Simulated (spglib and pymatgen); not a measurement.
```cif
data_Al3GaNd2
_chemical_formula_sum 'Nd2 Al3 Ga1'
_space_group_name_H-M_alt 'Pmm2'
_space_group_IT_number 25
_space_group_name_Hall 'P 2 -2'
_cell_length_a 3.85105
_cell_length_b 4.51184
_cell_length_c 7.84167
_cell_angle_alpha 90.000
_cell_angle_beta 90.000
_cell_angle_gamma 90.000
loop_
_space_group_symop_operation_xyz
  'x, y, z'
  '-x, -y, z'
  '-x, y, z'
  'x, -y, z'
loop_
_atom_site_label
_atom_site_type_symbol
_atom_site_symmetry_multiplicity
_atom_site_Wyckoff_symbol
_atom_site_fract_x
_atom_site_fract_y
_atom_site_fract_z
_atom_site_occupancy
Nd1 Nd 1 b 0.00000 0.50000 0.00210 1
Nd2 Nd 1 a 0.00000 0.00000 0.49797 1
Al1 Al 1 c 0.50000 0.00000 0.83285 1
Al2 Al 1 c 0.50000 0.00000 0.16792 1
Al3 Al 1 d 0.50000 0.50000 0.66436 1
Ga1 Ga 1 d 0.50000 0.50000 0.33479 1
```

**Question.** Decompose the zone-centre vibrations into irreducible representations and say which are IR or Raman active.

**Answer.** Point group mm2, 6 atoms in the primitive cell, 18 modes. Γ = 6A1 + 6B1 + 6B2. Acoustic: A1 + B1 + B2. IR active: 5A1 + 5B1 + 5B2. Raman active: 5A1 + 5B1 + 5B2. Silent: none. (Labels as in phonopy's character tables, standard setting.)

**Question.** Can this crystal be polar, piezoelectric or chiral, and how many independent tensor components has it?

**Answer.** 
- Point group: mm2
- Centre of inversion: no
- Chiral (Sohncke) group: no
- Spontaneous polarisation: allowed, components z
- Dielectric tensor: 3 independent; non-zero ε11, ε22, ε33
- Piezoelectric tensor: 5 independent; non-zero d15, d24, d31, d32, d33
- Elastic tensor: 9 independent; non-zero C11, C12, C13, C22, C23, C33, C44, C55, C66

(Cartesian frame: a along x, b in the xy plane; Voigt indices.)

Structure: Materials Project mp-1220328, relaxed with DFT. (spglib and pymatgen; tolerance 0.01 Å.)
